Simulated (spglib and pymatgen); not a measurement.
Space group C2/c (No. 15); a = 7.117 Å, b = 17.578 Å, c = 7.259 Å, α = γ = 90.00°, β = 103.89°

```json
[
 {"atom": "Rb", "site": "4e", "symmetry": "2", "x": "0.0000", "y": "0.5375", "z": "0.2500"},
 {"atom": "Rb", "site": "4e", "symmetry": "2", "x": "0.0000", "y": "0.0206", "z": "0.7500"},
 {"atom": "Rb", "site": "8f", "symmetry": "1", "x": "0.1472", "y": "0.3200", "z": "0.1139"},
 {"atom": "Fe", "site": "8f", "symmetry": "1", "x": "0.1511", "y": "0.1538", "z": "0.4054"},
 {"atom": "O", "site": "8f", "symmetry": "1", "x": "0.2838", "y": "0.0768", "z": "0.5438"},
 {"atom": "O", "site": "8f", "symmetry": "1", "x": "0.1278", "y": "0.1461", "z": "0.1336"},
 {"atom": "O", "site": "4d", "symmetry": "-1", "x": "0.2500", "y": "0.2500", "z": "0.5000"}
]
```

**Question.** Treat the ions as point charges Rb +1, Fe +3, O -2: what are the Madelung potentials and the lattice sum per formula unit?

**Answer.** Ewald energy -228.65 eV per Rb4Fe2O5 (-22061 kJ/mol). Potentials: Rb (4e at 0.000, 0.538, 0.250) -11.26 V, Rb (4e at 0.000, 0.021, 0.750) -9.35 V, Rb (8f) -8.27 V, Fe (8f) -32.84 V, O (8f at 0.284, 0.077, 0.544) 19.68 V, O (8f at 0.128, 0.146, 0.134) 23.52 V, O (4d) 25.13 V (zero of potential: the cell average). This is the point-charge term alone, without repulsion, polarisation or covalency.

Coordinates from mp-559809 of the Materials Project (computed, not measured). By spglib and pymatgen, symprec 0.01 Å.
